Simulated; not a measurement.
DFT, PBE, plane waves, the program's default PAW files: diamond-structure Si with a vacancy, atoms displaced (Si63), unrelaxed at the host's lattice constant, 63 atoms. Basis and mesh were picked for this test and aren't claimed converged.

| Property | Result |
|---|---|
| cell | 10.86, 10.86, 10.86 Å; 90, 90, 90° |
| distance to the nearest atom | 2.25 to 2.36 Å |
| task | single point |
| k mesh | 2×2×2 |
| hamiltonian.xc | pbe |
| kind of files | paw |
| scf.occupations.method | gaussian |
| scf.occupations.width | 0.05 eV |
| output.forces | true |
| memory maximum (--max-ram) | 200GiB |
| accuracy | medium (default) |
| basis.precision | auto (default) |
| basis.xc_grid | 2 (default) |
| scf.eigensolver.kind | auto (default) |
| scf.convergence.dr2_threshold | 1e-06 (default) |
| scf.lower_state_search | light (default) |
| k-points after symmetry | 8 |
| bands at the start | 189 |
| electrons | 252 |
| plane waves at Γ | 25173 |
| cutoff (eV) | 420 |
| FFT grid | 75×75×75 |
| symmetry operations | 1 |

Settings of this run: scf.mixing.algorithm = anderson, scf.mixing.preconditioner = auto, scf.mixing.ndim = 1; 16 threads.

```
iteration  dr2 (eV)    Hψ
---------  --------  ----
1           1.46e-1  7488
2           6.25e-2  1747
3           2.97e-2  1094
4           1.52e-2  1090
5           8.15e-3  1089
6           4.54e-3  1085
7           2.61e-3  1085
8           1.53e-3  1085
9           9.12e-4  1085
10          5.50e-4  1244
11          3.35e-4  1139
12          2.06e-4  1085
13          1.27e-4  1085
14          7.87e-5  1085
15          4.89e-5  1085
16          3.05e-5  1085
17          1.91e-5  1128
18          1.20e-5  1085
19          7.51e-6  1085
20          4.73e-6  1085
21          2.98e-6  1085
22          1.88e-6  1085
23          1.18e-6  1085
24          7.44e-7  3141
```

It converged after 24 SCF iterations (all cycles of the run, searches included).

### Question
Which change of one setting makes this cycle converge in far fewer steps?

### Answer
One answer among several that fit: scf.mixing.ndim = not set (8 SCF iterations (all cycles of the run, searches included)) or scf.mixing.ndim = 4 (8 SCF iterations (all cycles of the run, searches included)) or scf.mixing.ndim = 16 (8 SCF iterations (all cycles of the run, searches included)), all else kept; the first takes 7.5 s against 13 s on an otherwise empty node (Arm Neoverse V2). The first change moves the result by: energy under 0.001 meV/atom, forces (largest component) 0.062 meV/Å.

Keys are those of the program.
